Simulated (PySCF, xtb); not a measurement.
GeH₈N₂Si, SMILES [SiH2]([NH][GeH3])N. The values are those of a single conformer.

Harmonic wavenumbers (cm⁻¹) from xtb with GFN2-xTB at its own minimum, in rising order: 57, 105, 136, 195, 240, 401, 515, 532, 543, 578, 591, 643, 729, 772, 804, 818, 836, 853, 887, 924, 1142, 1527, 1933, 2010, 2063, 2177, 2210, 3441, 3473, 3518.

### Question
What does PySCF with PBE-D3(BJ)/def2-SVP give at its own minimum? (The exact figures need the calculation; the answer reports its results.)

### Answer
50, 58, 162, 194, 295, 367, 408, 525, 570, 610, 648, 740, 799, 813, 836, 855, 864, 908, 932, 942, 1143, 1485, 2047, 2068, 2104, 2119, 2131, 3492, 3499, 3593. Paired by order, the mean absolute difference is 45 cm⁻¹ and the zero-point energies are 49.5 and 50.4 kcal/mol.
